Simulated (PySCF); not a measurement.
Gas-phase reaction: GaCl₂NH₂ + Ga₂H₆ = GaNH₂ + 6 H + 2 GaCl

Computed with PySCF and rigid-rotor harmonic-oscillator thermochemistry at 1 bar. † marks an energy on the PBE0/def2-TZVP geometry and frequencies; other levels use their own. MP2 and CCSD(T) freeze the core. 6-31G* has spherical d functions here. Open shells (unrestricted): H (multiplicity 2); the rest are closed-shell singlets. B3LYP is the form with VWN-RPA correlation. Ga: all electrons, no relativistic terms. GaCl₂NH₂, Ga₂H₆, GaNH₂: computed as isolated molecules; such fragments, hydroxides, amides, oligomers or adducts are transient or little studied in the gas. MP2 isn't extrapolated to the basis-set limit. CCSD(T) isn't extrapolated to the basis-set limit. Warning, point group unlike the PBE0 one: GaCl₂NH₂ (B3LYP/6-31G*).

```tsv
level	ΔH°(298 K), kJ
B3LYP/6-31G*	1331
CCSD(T)/def2-SVP†	1401
HF/6-31G*	…
HF/def2-TZVP†	…
MP2/def2-SVP†	1371
MP2/def2-TZVPP†	…
PBE0/def2-QZVP†	1395
PBE0/def2-SVP†	1398
PBE0/def2-TZVP	…
ωB97M-V/def2-TZVP†	1419
```

Problem. Some entries are withheld; supply them.

Solution. 
- HF/6-31G*, ΔH°(298 K), kJ: 1067
- HF/def2-TZVP†, ΔH°(298 K), kJ: 1094
- MP2/def2-TZVPP†, ΔH°(298 K), kJ: 1423
- PBE0/def2-TZVP, ΔH°(298 K), kJ: 1392
